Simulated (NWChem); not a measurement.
Molecule: C2H7NSi; SMILES N(=C/[SiH3])/C

Results from NWChem. Medium grid unless said otherwise, to which SCAN and Minnesota functionals are sensitive. The geometry was optimised at B3LYP/6-31G* (spherical d). Hybrids' shares of exact exchange are those that their runs print; pure functionals count as 0. The functionals differ in more than this share.

```csv
row,share of exact exchange,highest occupied level (eV)
PBE/def2-TZVP,0.00,-5.62
r2SCAN/def2-TZVP,0.00,-5.88
TPSSh/def2-TZVP,0.10,withheld
B3LYP/def2-TZVP,0.20,-6.78
PBE0/def2-TZVP,0.25,-7.00
PW6B95/def2-TZVP,0.28,-7.11
```

Problem. Fit a straight line of the last column on the one before it, predict the withheld value, and compare with the run.

Solution. 
1. Means of the 5 shown rows: x = 0.146, y = -6.478. Slope Σ(x − x̄)(y − ȳ)/Σ(x − x̄)² = -0.3679/0.07432 = -4.950; intercept -5.755.
2. The shown rows scatter about the line by 0.085 (root mean square); the largest residual is +0.13, at PBE/def2-TZVP.
3. At x = 0.10 (TPSSh/def2-TZVP; inside the shown range) the line gives -6.25.
4. The run gives -6.25, 0.00 from the line, 0.0 times the scatter.
